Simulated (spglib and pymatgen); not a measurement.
# Mn(NbS2)3: one structure

A powder of Mn(NbS₂)₃ is hexagonal.

Simulated powder pattern, Cu Kα, λ = 1.54184 Å (kinematic, ideal powder, no thermal factors, no anomalous dispersion; the 18 strongest lines at most, above 1 %, up to 2θ = 90°):

```json
[
 {"2θ (°)": "14.10", "I/Imax (%)": "75"},
 {"2θ (°)": "18.91", "I/Imax (%)": "9.7"},
 {"2θ (°)": "28.41", "I/Imax (%)": "5.0"},
 {"2θ (°)": "30.60", "I/Imax (%)": "37"},
 {"2θ (°)": "31.44", "I/Imax (%)": "18"},
 {"2θ (°)": "33.84", "I/Imax (%)": "51"},
 {"2θ (°)": "37.54", "I/Imax (%)": "10"},
 {"2θ (°)": "42.25", "I/Imax (%)": "100"},
 {"2θ (°)": "47.74", "I/Imax (%)": "5.0"},
 {"2θ (°)": "53.87", "I/Imax (%)": "14"},
 {"2θ (°)": "54.40", "I/Imax (%)": "34"},
 {"2θ (°)": "56.49", "I/Imax (%)": "12"},
 {"2θ (°)": "58.79", "I/Imax (%)": "8.8"},
 {"2θ (°)": "65.62", "I/Imax (%)": "7.4"},
 {"2θ (°)": "67.74", "I/Imax (%)": "7.5"},
 {"2θ (°)": "71.19", "I/Imax (%)": "20"},
 {"2θ (°)": "71.87", "I/Imax (%)": "5.5"},
 {"2θ (°)": "84.24", "I/Imax (%)": "19"}
]
```

Problem. Index the lines and give the lattice centring and cell parameters.

Solution. Centring P, a = 5.8426 Å, b = 5.8426 Å, c = 12.5651 Å, α = 90.00°, β = 90.00°, γ = 120.00°. Lines: 14.10° (0002), 18.91° (1 0 -1 1), 28.41° (0004), 30.60° (1 1 -2 0), 31.44° (1 1 -2 1), 33.84° (1 1 -2 2), 37.54° (1 1 -2 3), 42.25° (1 1 -2 4), 47.74° (1 1 -2 5), 53.87° (1 1 -2 6), 54.40° (3 0 -3 0), 56.49° (3 0 -3 2), 58.79° (0008), 65.62° (2 2 -4 2), 67.74° (1 1 -2 8), 71.19° (2 2 -4 4), 71.87° (3 0 -3 6), 84.24° (3 0 -3 8). The structure behind the pattern has space group P6₃22 (No. 182); the lines alone need not fix it.

The structure is the DFT-relaxed one (GGA, GGA+U or r2SCAN) of Materials Project entry mp-10199. By spglib and pymatgen, symprec 0.01 Å.
